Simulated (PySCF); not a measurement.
Gas-phase reaction: 2 SiHCl + 3 H₂ → 2 SiH₄ + 2 Cl

Energies from PySCF, thermal terms from the rigid-rotor harmonic-oscillator model, ideal gas at 1 bar. † marks an energy on the PBE0/def2-TZVP geometry and frequencies; other levels use their own. 6-31G* has spherical d functions here. Open shells (unrestricted): Cl (multiplicity 2); the rest are closed-shell singlets. Spin-orbit splitting is ignored; it lowers the true energy and changes the entropy of Cl. B3LYP is the form with VWN-RPA correlation. SiHCl: computed as isolated molecules; such fragments, hydroxides, amides, oligomers or adducts are transient or little studied in the gas.

HF/6-31G* gives ΔH°(298 K) = -29 kJ.

Question: What do B3LYP/6-31G*, PBE/def2-SVP, r2SCAN/def2-TZVP† give?

Answer: B3LYP/6-31G*: 151 kJ; PBE/def2-SVP: 176 kJ; r2SCAN/def2-TZVP†: 167 kJ. For scale, ΔH°(298 K) is -29 kJ at this level, 200 kJ at ωB97M-V/def2-TZVP†, and runs from -29 to 233 kJ over the 20 levels computed († marks an energy on the PBE0/def2-TZVP geometry).
